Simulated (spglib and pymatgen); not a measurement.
```yaml
crystal:
  lattice:
    - [4.01585, 0.00000, 0.00000]
    - [0.00000, 4.01585, 0.00000]
    - [0.00000, 0.00000, 5.40618]
  atoms:
    - { symbol: Pr, position: [0.00000, 0.00000, 0.00000] }
    - { symbol: Cr, position: [0.00000, 0.50000, 0.50000] }
    - { symbol: Cr, position: [0.50000, 0.00000, 0.50000] }
    - { symbol: Si, position: [0.50000, 0.50000, 0.76454] }
    - { symbol: Si, position: [0.50000, 0.50000, 0.23546] }
    - { symbol: C, position: [0.00000, 0.00000, 0.50000] }
```

Question: Convert this structure to an XYZ file.

Answer: 
```xyz
6
Lattice="4.0159 0.0000 0.0000 0.0000 4.0159 0.0000 0.0000 0.0000 5.4062" Properties=species:S:1:pos:R:3 pbc="T T T"
Pr     0.0000     0.0000     0.0000
Cr     0.0000     2.0079     2.7031
Cr     2.0079     0.0000     2.7031
Si     2.0079     2.0079     4.1332
Si     2.0079     2.0079     1.2729
C      0.0000     0.0000     2.7031
```

Coordinates from mp-21402 of the Materials Project (computed, not measured). By spglib and pymatgen, symprec 0.01 Å.
